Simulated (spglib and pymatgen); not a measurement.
The cell below is in an arbitrary setting: basis, origin, orientation and order of atoms are not standard.

```cif
data_Au4Ca2
_chemical_formula_sum 'Au4 Ca2'
_space_group_name_H-M_alt 'P 1'
_space_group_IT_number 1
_cell_length_a 9.48220
_cell_length_b 10.91475
_cell_length_c 8.77382
_cell_angle_alpha 84.385
_cell_angle_beta 142.420
_cell_angle_gamma 131.765
loop_
_space_group_symop_operation_xyz
  'x, y, z'
loop_
_atom_site_label
_atom_site_type_symbol
_atom_site_fract_x
_atom_site_fract_y
_atom_site_fract_z
_atom_site_occupancy
Au1 Au 0.38522 0.54467 0.99349 1
Au2 Au 0.58132 0.02187 0.79089 1
Au3 Au 0.84582 0.86487 0.63389 1
Au4 Au 0.12072 0.70167 0.15049 1
Ca1 Ca 0.60637 0.74097 0.80759 1
Ca2 Ca 0.36017 0.82557 0.97679 1
```

Question: Determine the space group and list the independent atoms.

Answer: Orthorhombic, point group mmm, Pearson symbol oI12; the primitive cell holds 6 atoms. Sites, in one of the equivalent choices of origin:

Space group Imma (No. 74); a = 4.580 Å, b = 7.085 Å, c = 8.303 Å, α = 90.00°, β = 90.00°, γ = 90.00°

```tsv
atom	site	symmetry	x	y	z
Ca	4e	mm2	0.0000	0.2500	0.4577
Au	8h	m..	0.0000	0.5393	0.1601
```

Structure: Materials Project mp-443, relaxed with DFT. By spglib and pymatgen, symprec 0.01 Å.
